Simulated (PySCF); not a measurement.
Gas-phase reaction: C6H6 + 4 NH3 → 6 CH3 + 2 N2

Energies from PySCF, thermal terms from the rigid-rotor harmonic-oscillator model, ideal gas at 1 bar. 'Table' is the NASA 1993 thermochemical table (part measured, part estimated). † marks an energy on the PBE0/def2-TZVP geometry and frequencies; other levels use their own. 6-31G* has spherical d functions here. Open shells (unrestricted): CH3 (multiplicity 2); the rest are closed-shell singlets. B3LYP is the form with VWN-RPA correlation.

```json
[
 {"level": "table", "ΔH°(298 K), kJ": "982.3"},
 {"level": "B3LYP/6-31G*", "ΔH°(298 K), kJ": "855.2"},
 {"level": "B3LYP/def2-TZVP†", "ΔH°(298 K), kJ": "(withheld)"},
 {"level": "HF/def2-TZVP†", "ΔH°(298 K), kJ": "457.1"},
 {"level": "PBE/def2-SVP", "ΔH°(298 K), kJ": "(withheld)"},
 {"level": "r2SCAN/def2-TZVP†", "ΔH°(298 K), kJ": "(withheld)"},
 {"level": "LDA/def2-TZVP†", "ΔH°(298 K), kJ": "1344.6"}
]
```

Q: Fill in the missing entries.

A: 
- B3LYP/def2-TZVP†, ΔH°(298 K), kJ: 899.0
- PBE/def2-SVP, ΔH°(298 K), kJ: 1011.3
- r2SCAN/def2-TZVP†, ΔH°(298 K), kJ: 898.0
